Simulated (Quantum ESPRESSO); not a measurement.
Cost against accuracy: ecutwfc for TePO5 (P1, 28 atoms in the cell)

Cell: a = 7.4809 Å, b = 6.5308 Å, c = 7.3911 Å, α = 90.00°, β = 90.00°, γ = 90.00°.

Level of theory: LDA (PZ), GBRV 1.5 ultrasoft (LDA) pseudopotentials (plane waves; Quantum ESPRESSO 7.5).

Base settings: ecutwfc = 40 Ry; ecutrho = 200 Ry; occupations = smearing; smearing = mp; degauss = 0.0099958 Ry; potentials = {Te: te_lda_v1.uspp.F.UPF, P: p_lda_v1.5.uspp.F.UPF, O: o_lda_v1.2.uspp.F.UPF}; K_POINTS = automatic 3 3 3 0 0 0; conv_thr = 1e-09 Ry.

Misses are taken against the tightest run, 80 Ry (ecutrho: 200 Ry → 400 Ry), which need not be fully converged itself. The energy is the free energy per atom.

The count of work is k-points × plane waves × bands × iterations; it is no time, and leaves out set-up, grids and terms that scale otherwise. Core times come from one kind of shared machine and are given to one figure; runs under 30 s give none.

The starting cell comes from a database of computed structures (which also holds hypothetical and non-ambient phases and stackings), without a prior relaxation at this level. Its atoms were displaced at random from the sites of space group no. 62. In the base run, with a pressure of about 4 GPa the cell is away from its equilibrium volume at this level. In the base run, forces exceed 1 eV/Å.

```csv
ecutwfc,energy less reference (meV/atom),pressure less reference (GPa),largest difference in the force on any atom (eV/Å),count of work / reference,core time / reference (rough)
16 Ry (ecutrho: 200 Ry → 80 Ry),6380.52,-203.18,2.478,0.075,0.03
20 Ry (ecutrho: 200 Ry → 100 Ry),2246.31,-99.55,0.989,0.11,0.05
24 Ry (ecutrho: 200 Ry → 120 Ry),708.06,-41.80,0.259,0.16,0.08
28 Ry (ecutrho: 200 Ry → 140 Ry),197.43,-15.12,0.049,0.18,0.09
32 Ry (ecutrho: 200 Ry → 160 Ry),48.23,-4.31,0.030,0.24,0.1
36 Ry (ecutrho: 200 Ry → 180 Ry),14.39,-0.70,0.011,0.30,0.2
40 Ry,9.74,0.12,0.008,0.35,0.2
46 Ry (ecutrho: 200 Ry → 230 Ry),8.17,-0.02,0.006,0.44,0.2
52 Ry (ecutrho: 200 Ry → 260 Ry),4.66,-0.11,0.004,0.52,0.2
60 Ry (ecutrho: 200 Ry → 300 Ry),1.60,0.04,0.003,0.65,0.3
70 Ry (ecutrho: 200 Ry → 350 Ry),1.03,0.10,0.001,0.82,0.5
80 Ry (ecutrho: 200 Ry → 400 Ry),0.00,0.00,0.000,1.0,1
```

Coarsest setting among those run that, with all tighter ones, holds the energy within 20 meV/atom of the reference: 36 Ry (ecutrho: 200 Ry → 180 Ry), off by 14 meV/atom; it needs 0.30 of the reference's count of work and about 0.2 of the reference's time.

The step from 28 Ry (ecutrho: 200 Ry → 140 Ry) to 60 Ry (ecutrho: 200 Ry → 300 Ry): it takes the miss in the energy from 200 to 1.6 meV/atom, for 3.5 times the count of work and roughly 4 times the time.
